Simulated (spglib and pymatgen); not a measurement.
## RbBaPO4 in Pnma

Space group Pnma (No. 62); a = 7.950 Å, b = 5.806 Å, c = 10.262 Å, α = 90.00°, β = 90.00°, γ = 90.00°

```
atom  site  symmetry       x       y       z
----  ----  --------  ------  ------  ------
Rb      4c       .m.  0.3437  0.2500  0.0843
Ba      4c       .m.  0.0008  0.2500  0.8083
P       4c       .m.  0.2703  0.2500  0.4142
O       8d         1  0.2090  0.0289  0.3415
O       4c       .m.  0.4667  0.2500  0.4185
O       4c       .m.  0.1997  0.2500  0.5569
```

The cell is strained by -3 % along [110]; perpendicular directions and fractional coordinates are kept.

Q: Give the symmetry of the changed crystal and its independent sites.

A: Monoclinic, point group 2/m (order 4, from 8), Pearson symbol mP28. (No energy is implied.) Sites in one of the equivalent settings:

Space group P2₁/c (No. 14); a = 5.7459 Å, b = 10.2622 Å, c = 7.7952 Å, α = γ = 90.00°, β = 91.66°

| atom | site | symmetry | x | y | z |
|---|---|---|---|---|---|
| Rb | 4e | 1 | 0.7500 | 0.4157 | 0.1563 |
| Ba | 4e | 1 | 0.2500 | 0.1917 | 0.0008 |
| P | 4e | 1 | 0.7500 | 0.0858 | 0.2297 |
| O | 4e | 1 | 0.0289 | 0.6585 | 0.2090 |
| O | 4e | 1 | 0.5289 | 0.1585 | 0.2910 |
| O | 4e | 1 | 0.7500 | 0.0815 | 0.0333 |
| O | 4e | 1 | 0.2500 | 0.4431 | 0.1997 |

Coordinates from mp-17832 of the Materials Project (computed, not measured). Analysis: spglib and pymatgen, 0.01 Å.
